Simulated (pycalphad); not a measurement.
All values are pycalphad results on the COST 507 light-alloy database (1999) (1 atm), not direct measurements. No gas phase is included, though pure Mg would boil below 1377 °C. These are 1990s assessments: newer ones move some temperatures and phases. Diffusion is slow at the low end, where real alloys seldom reach equilibrium.

Molar enthalpy of Al-0.39Mn-1.19Mg (at.%) in equilibrium (SER reference):

```
T (°C)  H (kJ/mol)                    phases
------  ----------  ------------------------
1377         51.26                    liquid
1277         48.08                    liquid
1177         44.90                    liquid
1077         41.71                    liquid
977          38.53                    liquid
877          35.35                    liquid
777          32.17                    liquid
727          30.58                    liquid
677          28.99                    liquid
627          16.91                       fcc
577          15.22               fcc + AL6MN
477          11.98               fcc + AL6MN
377           9.01               fcc + AL6MN
277           6.18              fcc + AL12MN
177           3.48              fcc + AL12MN
77            0.88  fcc + AL12MN + ALMG_BETA
```

Cooling from 677 °C to 627 °C, across the freezing range, releases 12.1 kJ/mol, or 446 J/g. The slope is 32 J/(mol K) in the liquid and 34 J/(mol K) just below the solidus, where it includes any heat of precipitation. Liquidus 654 °C, solidus 642 °C. Changes were sought between steps of 50 K, so a narrower field can be missed.

Database names, with the compositions (at.%) that they take in these runs: AL6MN: Al 86 Mn 14; AL12MN: Al 92 Mn 8; ALMG_BETA: Al 61 Mg 39.
